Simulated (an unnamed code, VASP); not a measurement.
**Cross-check of Cu4C (Cu(111) / 1 layers graphene / Cu(111)) between VASP and the unnamed code**

Wanted: the spread between two codes on one cell, functional and k mesh. Of the first pair: The structure shown is the start of the unnamed-code relaxation below; VASP solves that cell, so the two are compared at the walk's first step.

Method: plane waves, with VASP 6.6.1 beside it; PBE with D3(BJ), in the unnamed code.

**1. The starting structure**

The cell holds 10 atoms: 8 Cu and 2 C. Its edges and angles: a = 2.556 Å, b = 2.556 Å, c = 33.923 Å, α = 90.0°, β = 90.0°, γ = 120.0°. Vacuum lies along c.

**2. The unnamed code: relaxation, PBE with D3(BJ)**

The unnamed code runs on its PAW soft_1 files.

The two programs are compared at the cell with which this relaxation starts, whose forces are those of its first step.

The input, input.yaml:

```yaml
crystal:
  lattice:
    - [2.5561627297, 0.0, 0.0]
    - [-1.2780813649, 2.2137018601, 0.0]
    - [0.0, 0.0, 33.9225887747]
  atoms:
    - { symbol: Cu, position: [0.0, 0.0, 0.1768732935] }
    - { symbol: Cu, position: [0.3333333333, 0.6666666667, 0.2383986135] }
    - { symbol: Cu, position: [0.6666666667, 0.3333333333, 0.2999239335] }
    - { symbol: Cu, position: [0.0, 0.0, 0.3614492534] }
    - { symbol: C, position: [0.0, 0.0, 0.4557816766] }
    - { symbol: C, position: [0.3333333333, 0.6666666667, 0.4557816766] }
    - { symbol: Cu, position: [0.0, 0.0, 0.5501140998] }
    - { symbol: Cu, position: [0.3333333333, 0.6666666667, 0.6116394198] }
    - { symbol: Cu, position: [0.6666666667, 0.3333333333, 0.6731647398] }
    - { symbol: Cu, position: [0.0, 0.0, 0.7346900598] }
kpoints:
  mp_grid: { grid: [11, 11, 1] }
hamiltonian:
  xc: pbe
  dispersion: d3bj
  pseudopotentials: { kind: paw, paw: { folder: soft_1 } }
scf:
  occupations: { method: fermi_dirac, width: 0.1 }
relax:
  f_tol: 0.03
  max_steps: 80
  constraints: [{ sites: [0, 1] }]
output:
  write_potential: true
  write_density: true
  volumetric_format: npy
```

Launch:

```sh
dft run input.yaml --threads 4 --pin off --max-ram 15360MiB --backend cpu --events-out ev --progress --plain --runs-dir out
```

Numbers of over 12 decimals in the logs are rounded to 6 here.

Output:

```text
Engine: dft, x86_64-unknown-linux-gnu
Pseudopotentials: kind: paw
Pseudopotential: Cu, paw, valence charge 19, recommended cutoff 420 eV (normal), soft_1/Cu.paw
Pseudopotential: C, paw, valence charge 4, recommended cutoff 420 eV (normal), soft_1/C.paw
Functional definition: PBE
  parameter kappa = 0.804
  parameter beta = 0.066725
  exchange = pbe_x(kappa = kappa, mu = beta*pi^2/3)
  correlation = pbe_c(beta = beta)
Crystal: 10 atoms, lattice volume = 191.954 Å³
Basis set: ecut = 420 eV, 3827 PW (Γ), exchange–correlation on 36×36×480 points (8 copies of the dense FFT grid, shifted against one another)
Bands: 96, of which v1, the nominal top of the filled ones, is band 80 counted from 1 (79 counted from 0)
Symmetry: 6 space group operations
Space group: P3m1 (ITA 156), of the structure as read, at distance tolerance 5.8e-5 Å
k-points: 16 of 121 (time reversal used)
Non-local potential: Cu, projectors of the file, l = 0: 3, l = 1: 2, l = 2: 3, l = 3: 1
Non-local potential: C, projectors of the file, l = 0: 2, l = 1: 2, l = 2: 1
PAW form: soft (Blöchl's): semilocal exchange-correlation on the pseudo side does not see the compensation charge
PAW one-centre angular grid: Cu, 590 points (default); XC on 64 Gauss nodes
PAW one-centre angular grid: C, 110 points (default); XC on 64 Gauss nodes
Initial wavefunctions: pseudopotential atomic-orbital guess
Functional: x = pbe(κ = 0.804, μ = 0.219515), c = pbe(β = 0.066725)
SCF iter   1: F=—  HF=-53514.031931 eV  |F-HF|=—  |Δ(HF+E_count)|=         —  Δρ=2.06e-1  dr2=8.30e1  ethr=3.10e-3  ⟨swp⟩=6.5  Hψ=6031  notcnv=0  defer=18
preconditioner: auto → LDOS  [metal: Δε(μ)=0.022 eV  Ē_g=7.932 eV  σ=0.100 eV  W_gap=0.05  n_scr=28 (ndim 8)  ℏωp=26.3 eV  f_vac=0.360  D(μ)=6.36/eV (n_scr^D=26)  β→1.0]
SCF iter   2: F=—  HF=-53544.714296 eV  |F-HF|=—  |Δ(HF+E_count)|=    3.07e1  Δρ=3.32e-1  dr2=1.39e2  ethr=3.10e-3  ⟨swp⟩=4.0  Hψ=5027  notcnv=0  defer=62
SCF iter   3: F=—  HF=-53511.983760 eV  |F-HF|=—  |Δ(HF+E_count)|=    3.27e1  Δρ=1.55e-1  dr2=2.87e1  ethr=3.10e-3  ⟨swp⟩=3.0  Hψ=3536  notcnv=0  defer=86
SCF iter   4: F=—  HF=-53506.053909 eV  |F-HF|=—  |Δ(HF+E_count)|=    5.93e0  Δρ=5.73e-2  dr2=4.59e0  ethr=3.10e-3  ⟨swp⟩=2.6  Hψ=3257  notcnv=0  defer=87
SCF iter   5: F=—  HF=-53505.466035 eV  |F-HF|=—  |Δ(HF+E_count)|=   5.88e-1  Δρ=1.71e-2  dr2=1.06e0  ethr=2.87e-3  ⟨swp⟩=2.1  Hψ=2498  notcnv=0  defer=74
SCF iter   6: F=—  HF=-53505.399149 eV  |F-HF|=—  |Δ(HF+E_count)|=   6.69e-2  Δρ=6.37e-3  dr2=2.92e-1  ethr=6.65e-4  ⟨swp⟩=2.1  Hψ=2133  notcnv=0  defer=72
SCF iter   7: F=—  HF=-53505.389576 eV  |F-HF|=—  |Δ(HF+E_count)|=   9.57e-3  Δρ=2.68e-3  dr2=2.11e-2  ethr=1.82e-4  ⟨swp⟩=1.6  Hψ=2007  notcnv=0  defer=72
SCF iter   8: F=—  HF=-53505.388204 eV  |F-HF|=—  |Δ(HF+E_count)|=   1.37e-3  Δρ=1.22e-3  dr2=2.31e-3  ethr=1.32e-5  ⟨swp⟩=2.0  Hψ=2136  notcnv=0  defer=72
SCF iter   9: F=—  HF=-53505.387939 eV  |F-HF|=—  |Δ(HF+E_count)|=   2.66e-4  Δρ=5.49e-4  dr2=8.08e-4  ethr=1.45e-6  ⟨swp⟩=2.1  Hψ=2201  notcnv=0  defer=72
SCF iter  10: F=—  HF=-53505.387975 eV  |F-HF|=—  |Δ(HF+E_count)|=   3.69e-5  Δρ=3.90e-4  dr2=2.93e-4  ethr=5.05e-7  ⟨swp⟩=1.7  Hψ=1540  notcnv=0  defer=72
SCF iter  11: F=—  HF=-53505.387968 eV  |F-HF|=—  |Δ(HF+E_count)|=   7.51e-6  Δρ=1.23e-4  dr2=3.52e-5  ethr=1.83e-7  ⟨swp⟩=1.9  Hψ=1928  notcnv=0  defer=72
SCF iter  12: F=-53505.387966 eV  HF=-53505.387967 eV  |F-HF|=1.54e-6  |Δ(HF+E_count)|=   4.92e-7  Δρ=2.20e-5  dr2=3.15e-6  ethr=1.41e-8  ⟨swp⟩=11.1  Hψ=13573  notcnv=0
SCF 1 converged in 12 iterations: F = -53505.387966 eV  dr2 = 3.15e-6
  greatest PAW one-centre occupation: 1.000 electrons in one spin orbital (limit 2), on the Cu atom at site 6 (counted from 0), in its partial waves of l = 0
relax step   1: F+E_penalty+E_count = -53505.38796595 eV  Δ(F+E_penalty+E_count) = +0.000e0 eV  max|allowed force component| = 1.796e-1 eV/Å  Δτ_max = 0.0000 Å  (12 SCF iters, dr2 threshold 2.25e-5 eV, accepted)
Initial density: handed on by an earlier stage of this run
Initial wavefunctions: those handed on with the density
iter 1 solved again at ethr=8.80e-4 eV; its pass at ethr=3.10e-3 eV (dr2=1.41e0 eV) is discarded
SCF iter   1: F=—  HF=-53505.602215 eV  |F-HF|=—  |Δ(HF+E_count)|=         —  Δρ=2.61e-2  dr2=1.41e0  ethr=8.80e-4  ⟨swp⟩=1.1  Hψ=6431  notcnv=0  defer=49
preconditioner: auto → LDOS  [metal: Δε(μ)=0.030 eV  Ē_g=8.829 eV  σ=0.100 eV  W_gap=0.08  n_scr=28 (ndim 8)  ℏωp=26.3 eV  f_vac=0.371  D(μ)=3.15/eV (n_scr^D=18)  β→1.0]
SCF iter   2: F=—  HF=-53505.743363 eV  |F-HF|=—  |Δ(HF+E_count)|=   1.41e-1  Δρ=3.41e-2  dr2=1.96e0  ethr=8.80e-4  ⟨swp⟩=3.3  Hψ=2966  notcnv=0  defer=49
SCF iter   3: F=—  HF=-53505.418332 eV  |F-HF|=—  |Δ(HF+E_count)|=   3.25e-1  Δρ=4.98e-3  dr2=2.96e-1  ethr=8.80e-4  ⟨swp⟩=2.0  Hψ=2847  notcnv=0  defer=65
[...]
relax step   9: F+E_penalty+E_count = -53505.46587099 eV  Δ(F+E_penalty+E_count) = -2.033e-4 eV  max|allowed force component| = 6.051e-3 eV/Å  Δτ_max = 0.0468 Å  (11 SCF iters, accepted)
NSCF: frozen V_eff on 16 k-points
the band table was solved once a step of the walk had ended and its energy, with any forces and stress, was formed, with the checks that follow a solve (7441 applications of the Hamiltonian). They found nothing against the state; the energy, forces and stress were not computed again (output.eigenvalues in the input reference)
WARN: The output density's exchange-correlation potential varies sharply where the density is thin. Do not read a vacuum level from v_tot or v_xc, or from such a field of the output density. On a cell that repeats whose density bears no net charge and no dipole along the vacuum's axis use v_es (v_loc + v_h of the components); under efield.dipole_correction with no amplitude use v_es + v_field, which holds any externa [...]
SCF converged after 11 iterations
Free energy (F): -53505.465871 eV
Harris-Foulkes:  -53505.465871 eV  (|F-HF|=7.67e-9)
Internal energy: -53505.367495 eV  (E = F + TS)
E sigma→0 (E₀):  -53505.416683 eV
Entropy (-TS):   -0.098376 eV (-9.838 meV/atom)
Fermi energy:    6.773178 eV
--- Per-component energies (eV) ---
  E_band       = -4395.240580
  E_kinetic    = 2265.741942
  E_local      = -386297.963622  (includes V_loc(G=0)·N_el)
  E_nonlocal   = 7176.844234
  E_hartree    = 189623.880011
  E_xc         = -641.733700
  E_vxc        = -822.829196  (∫ρ·V_xc dr)
  E_paw        = -14729.459456  (= ΣΔE_a)
  E_vpaw       = -5964.825853  (= ΣTr[D̂ρ^β])
  E_aug_tail   = 0.007723  (compensation charges beyond the density's cutoff)
  E_ewald      = 149101.563709
  E_disp       = -4.248337  (pairwise vdW)
  E_smearing   = -0.098376  (= −TS)
  E_closure    = 0.000000  (closes the sum)
  Σ components = -53505.465871   (vs F -53505.465871, Δ=0.00e0)
--- Forces (eV/Å), atoms counted from 1 ---
  atom   1  Cu     0.00000000    -0.00000000     0.18209942
  atom   2  Cu    -0.00000000     0.00000000    -0.18621905
  atom   3  Cu     0.00000000    -0.00000000     0.00106651
  atom   4  Cu    -0.00000000    -0.00000000    -0.00205478
  atom   5  C      0.00000000    -0.00000000     0.00605054
  atom   6  C     -0.00000000     0.00000000     0.00011234
  atom   7  Cu     0.00000000    -0.00000000    -0.00376201
  atom   8  Cu     0.00000000     0.00000000     0.00321070
  atom   9  Cu     0.00000000    -0.00000000     0.00398797
  atom  10  Cu    -0.00000000    -0.00000000    -0.00449908
  max |Σ_I F_I| component: 7.43e-6 eV/Å
--- Band table (eV; the first three rows and the last of 16) ---
  k-point 0: bands = [... 76 lower, 5.0588, 5.0588, 5.2403, 5.2403, 5.2571, 5.2571, 5.6877, 6.0539, ... 12 higher]
  k-point 1: bands = [... 76 lower, 5.0522, 5.0585, 5.0617, 5.2138, 5.2431, 5.2583, 6.1679, 6.5600, ... 12 higher]
  k-point 2: bands = [... 76 lower, 5.0496, 5.0561, 5.2505, 5.2619, 5.3782, 5.5979, 7.0007, 7.4354, ... 12 higher]
  k-point 15: bands = [... 76 lower, 6.5703, 9.2843, 9.3195, 9.6128, 9.6617, 10.2868, 10.3375, 10.8508, ... 12 higher]
--- Relaxed structure (9 steps of the walk, 9 accepted, 0 SCFs on fresh bases) ---
  F+E_penalty+E_count = -53505.46587099 eV   max|allowed force component| = 6.051e-3 eV/Å
  atoms:
    - { symbol: Cu, position: [-1.4802973661453342e-17, -1.6653345371558388e-17, 0.1768732935] }
    - { symbol: Cu, position: [0.333333, 0.666667, 0.238399] }
    - { symbol: Cu, position: [0.666667, 0.333333, 0.298528] }
    - { symbol: Cu, position: [-1.5742107287061288e-17, -1.2896810869163336e-17, 0.358137] }
    - { symbol: C, position: [-1.9930906553320942e-17, 3.858386195711781e-18, 0.437697] }
    - { symbol: C, position: [0.333333, 0.666667, 0.437725] }
    - { symbol: Cu, position: [-2.3681104241647207e-17, 1.885917694886972e-17, 0.518803] }
    - { symbol: Cu, position: [0.333333, 0.666667, 0.578509] }
    - { symbol: Cu, position: [0.666667, 0.333333, 0.638764] }
    - { symbol: Cu, position: [-2.49201468124776e-17, 2.3815347232142783e-17, 0.699010] }
```

The job ended after 57 s (4 threads of Intel Xeon Platinum 8488C (Sapphire Rapids), shared host; peak memory 0.82 GiB).

In the SCF lines HF is the Harris–Foulkes energy and dr2 the Hartree energy of the density residual, in eV; the loop may stop once dr2 is under the threshold and the program's other checks hold. Hψ counts applications of the Hamiltonian.

**3. VASP: single point, PBE with D3(BJ), start cell, pair 1**

The same cell, functional, mesh and smearing now go to VASP, with its own data sets.

Lines of VASP's logs that name or quote its potential files are left out.

The input, INCAR:

```
SYSTEM = Cu4C
PREC = Accurate
ENCUT = 520
EDIFF = 1E-06
NELM = 120
ISMEAR = -1
SIGMA = 0.1
LREAL = .FALSE.
ALGO = Normal
GGA = PE
IVDW = 12
NBANDS = 59
LASPH = .TRUE.
LORBIT = 11
LWAVE = .FALSE.
LCHARG = .FALSE.
ISIF = 2
GGA_COMPAT = .FALSE.
KPAR = 2
```

The input, POSCAR:

```
Cu4C
1.0
    2.5561627297      0.0000000000      0.0000000000
   -1.2780813649      2.2137018601      0.0000000000
    0.0000000000      0.0000000000     33.9225887747
Cu C
8 2
Direct
    0.0000000000      0.0000000000      0.1768732935
    0.3333333333      0.6666666667      0.2383986097
    0.6666666667      0.3333333333      0.2999239258
    0.0000000000      0.0000000000      0.3614492420
    0.0000000000      0.0000000000      0.5501140884
    0.3333333333      0.6666666667      0.6116394341
    0.6666666667      0.3333333333      0.6731647502
    0.0000000000      0.0000000000      0.7346900664
    0.0000000000      0.0000000000      0.4557816652
    0.3333333333      0.6666666667      0.4557816652
```

The input, KPOINTS:

```
Automatic mesh
0
Gamma
11 11 1
0 0 0
```

The projector-augmented-wave data sets are Cu and C (PBE family, release 64).

Launch:

```sh
mpirun -np 2 vasp_std
```

Output:

```text
[banner, memory and clock lines left out]
running    2 mpi-ranks, on    1 nodes
 distrk:  each k-point on    1 cores,    2 groups
 distr:  one band on    1 cores,    1 groups

 POSCAR found type information on POSCAR CuC
 POSCAR found :  2 types and      10 ions
 LDA part: xc-table for (Slater+PW92), standard interpolation
 POSCAR, INCAR and KPOINTS ok, starting setup
 FFT: planning ... GRIDC
 FFT: planning ... GRID_SOFT
 FFT: planning ... GRID
 WAVECAR not read
 entering main loop
       N       E                     dE             d eps       ncg     rms          rms(c)
DAV:   1     0.934631487585E+03    0.93463E+03   -0.42041E+04  1888   0.235E+03
DAV:   2     0.100600187249E+03   -0.83403E+03   -0.80029E+03  1888   0.477E+02
DAV:   3    -0.420283878296E+02   -0.14263E+03   -0.12918E+03  2291   0.233E+02
DAV:   4    -0.544058622059E+02   -0.12377E+02   -0.11426E+02  2570   0.727E+01
DAV:   5    -0.549212754571E+02   -0.51541E+00   -0.50835E+00  2864   0.130E+01    0.241E+01
DAV:   6    -0.588530091560E+02   -0.39317E+01   -0.11206E+02  2639   0.198E+02    0.160E+01
DAV:   7    -0.749307169082E+02   -0.16078E+02   -0.14407E+02  2681   0.219E+02    0.430E+01
DAV:   8    -0.502040715223E+02    0.24727E+02   -0.78879E+01  3040   0.913E+01    0.132E+01
DAV:   9    -0.474466609607E+02    0.27574E+01   -0.19255E+01  3376   0.730E+01    0.668E+00
DAV:  10    -0.478488891026E+02   -0.40223E+00   -0.24416E+01  3072   0.494E+01    0.599E+00
DAV:  11    -0.466298679898E+02    0.12190E+01   -0.60332E+00  3000   0.361E+01    0.366E+00
DAV:  12    -0.463829724526E+02    0.24690E+00   -0.11391E+00  2498   0.259E+01    0.223E+00
DAV:  13    -0.463332018243E+02    0.49771E-01   -0.70413E-01  2416   0.239E+01    0.150E+00
DAV:  14    -0.463206495705E+02    0.12552E-01   -0.27575E-01  2765   0.974E+00    0.834E-01
[...]
DAV:  27    -0.463021349196E+02   -0.17285E-04   -0.66629E-06  1937   0.562E-02    0.744E-03
DAV:  28    -0.463021517939E+02   -0.16874E-04   -0.35804E-06  1440   0.268E-02    0.447E-03
DAV:  29    -0.463021651372E+02   -0.13343E-04   -0.26554E-06  1341   0.492E-02    0.172E-03
DAV:  30    -0.463021758652E+02   -0.10728E-04   -0.42951E-06  1790   0.244E-02    0.340E-03
DAV:  31    -0.463021812396E+02   -0.53745E-05   -0.47389E-07  1220   0.161E-02    0.219E-03
DAV:  32    -0.463021880749E+02   -0.68353E-05   -0.75432E-07  1205   0.174E-02    0.109E-03
DAV:  33    -0.463021899442E+02   -0.18693E-05   -0.13670E-07  1175   0.965E-03    0.583E-04
DAV:  34    -0.463021909125E+02   -0.96825E-06   -0.11599E-07  1140   0.496E-03
   1 F= -.50358754E+02 E0= -.50313197E+02  d E =-.911141E-01
```

Parts of OUTCAR (step 3):

```text
ion  position               nearest neighbor table
   1  0.000  0.000  0.177-   2 2.56   2 2.56   2 2.56
   2  0.333  0.667  0.238-   3 2.56   3 2.56   3 2.56   1 2.56   1 2.56   1 2.56
   3  0.667  0.333  0.300-   2 2.56   2 2.56   2 2.56   4 2.56   4 2.56   4 2.56
   4  0.000  0.000  0.361-   3 2.56   3 2.56   3 2.56
   5  0.000  0.000  0.550-   6 2.56   6 2.56   6 2.56
   6  0.333  0.667  0.612-   7 2.56   7 2.56   7 2.56   5 2.56   5 2.56   5 2.56
   7  0.667  0.333  0.673-   6 2.56   6 2.56   6 2.56   8 2.56   8 2.56   8 2.56
   8  0.000  0.000  0.735-   7 2.56   7 2.56   7 2.56
   9  0.000  0.000  0.456-  10 1.48  10 1.48  10 1.48
  10  0.333  0.667  0.456-   9 1.48   9 1.48   9 1.48

  LATTYP: Found a hexagonal cell.
 ALAT       =     2.5561627297
 C/A-ratio  =    13.2709034447

 Subroutine GETGRP returns: Found  6 space group operations
 (whereof  6 operations were pure point group operations)

The static configuration has the point symmetry C_3v.

 Found     16 irreducible k-points:

   k-points           NKPTS =     16   k-points in BZ     NKDIM =     16   number of bands    NBANDS=     59

   dimension x,y,z NGX =    20 NGY =   20 NGZ =  252
   dimension x,y,z NGXF=    40 NGYF=   40 NGZF=  504

   ENCUT  =  520.0 eV  38.22 Ry    6.18 a.u.   4.75  4.75 63.07*2*pi/ulx,y,z

   NELECT =      96.0000    total number of electrons

 k-points in reciprocal lattice and weights: Automatic mesh
   0.00000000  0.00000000  0.00000000       0.008
   0.09090909  0.00000000  0.00000000       0.050
   0.18181818  0.00000000  0.00000000       0.050
   0.27272727 -0.00000000  0.00000000       0.050
   0.36363636  0.00000000  0.00000000       0.050
   0.45454545 -0.00000000  0.00000000       0.050
   0.09090909  0.09090909  0.00000000       0.050
   0.18181818  0.09090909  0.00000000       0.099
   0.27272727  0.09090909  0.00000000       0.099
[...]
0.27272727  0.27272727  0.00000000       0.050
   0.36363636  0.27272727  0.00000000       0.050

 average (electrostatic) potential at core
       1 -68.6726       2 -69.0000       3 -69.0073       4 -68.7304       5 -68.7299
       6 -69.0079       7 -68.9993       8 -68.6720       9 -53.8790      10 -53.9090

 E-fermi :   2.2369

 k-point     1 :       0.0000    0.0000    0.0000
  band No.  band energies     occupation
    ...
     49       0.7011      2.00000
     50       0.7011      2.00000
     51       1.0327      1.99999
     52       1.3544      1.99971
     53       2.0484      1.73641
     54       2.5537      0.08075
     55       6.5763      0.00000
     56       6.7776      0.00000
     57       7.5922      0.00000
     58       8.4503      0.00000
    ...

 k-point     2 :       0.0909    0.0000    0.0000
  band No.  band energies     occupation
    ...
     48       0.5960      2.00000
     49       0.7026      2.00000
     50       0.7030      2.00000
     51       1.5319      1.99827
     52       1.7992      1.97519
     53       2.6790      0.02376
     54       3.0845      0.00042
     55       6.8096      0.00000
     56       7.0090      0.00000
     57       7.7984      0.00000
    ...

 k-point     3 :       0.1818    0.0000    0.0000
  band No.  band energies     occupation
    ...
     46       0.5600      2.00000
     47       0.7072      2.00000
     48       0.7076      2.00000
     49       0.8266      2.00000
     50       0.9204      2.00000
     51       2.3495      0.48999
     52       2.5962      0.05356
     53       3.9524      0.00000
     54       4.2918      0.00000
     55       7.4997      0.00000
    ...

 Edisp (eV)   -4.05656

  Total      -9.31247    -9.31247    -2.89008     0.00000     0.00000     0.00000
  in kB     -77.72824   -77.72824   -24.12257     0.00000     0.00000     0.00000
  external pressure =      -59.86 kB  Pullay stress =        0.00 kB

  energy-cutoff  :      520.00
  volume of cell :      191.95
      direct lattice vectors                 reciprocal lattice vectors
     2.556162730  0.000000000  0.000000000     0.391211400  0.225866007  0.000000000
    -1.278081365  2.213701860  0.000000000     0.000000000  0.451732014  0.000000000
     0.000000000  0.000000000 33.922588775     0.000000000  0.000000000  0.029478882

 POSITION                                       TOTAL-FORCE (eV/Angst)
 -----------------------------------------------------------------------------------
      0.00000      0.00000      6.00000        -0.000000      0.000000      0.156043
     -0.00000      1.47580      8.08710         0.000000     -0.000000      0.040578
      1.27808      0.73790     10.17420        -0.000000      0.000000      0.003514
      0.00000      0.00000     12.26129        -0.000000      0.000000     -0.119511
      0.00000      0.00000     18.66129        -0.000000      0.000000      0.122422
     -0.00000      1.47580     20.74839         0.000000      0.000000     -0.003372
      1.27808      0.73790     22.83549         0.000000     -0.000000     -0.039216
      0.00000      0.00000     24.92259        -0.000000      0.000000     -0.156521
      0.00000      0.00000     15.46129        -0.000000      0.000000     -0.002958
     -0.00000      1.47580     15.46129        -0.000000      0.000000     -0.000979
 -----------------------------------------------------------------------------------
    total drift:                                0.000000     -0.000002      0.003180

  FREE ENERGIE OF THE ION-ELECTRON SYSTEM (eV)
  ---------------------------------------------------
  free  energy   TOTEN  =       -50.3587536355 eV

  energy  without entropy=      -50.2676395539  energy(sigma->0) =      -50.31319659

 total charge
# of ion       s       p       d       tot
------------------------------------------
    1        0.454   0.291   9.185   9.930
    2        0.443   0.375   9.180   9.998
    3        0.442   0.375   9.181   9.998
    4        0.454   0.295   9.187   9.937
    5        0.454   0.295   9.187   9.937
    6        0.443   0.375   9.181   9.998
    7        0.443   0.375   9.180   9.998
    8        0.454   0.291   9.185   9.930
    9        0.840   1.682   0.000   2.522
   10        0.841   1.678   0.000   2.519
--------------------------------------------------
tot          5.268   6.031  73.468  84.768

[... 3 further parts left out ...]
```

Dispersion corrections of this kind ignore metallic screening and tend to overbind metals.

(Continued in part 2 of 2.)

[Lines on the potential files, build, host, timing and source positions are cut from VASP's logs without a mark.]

[Logs are printed without paths, hosts, clocks, repeated set-up lines and the standing remarks that a program may print on its own settings, such as how far it seeks lower states.]

[Hosts, paths, dates, database ids (printed as entryN), source tags and the programs' standing remarks are cut or masked in the printed files.]

[VASP runs that did not converge can be left out without a line of their own.]
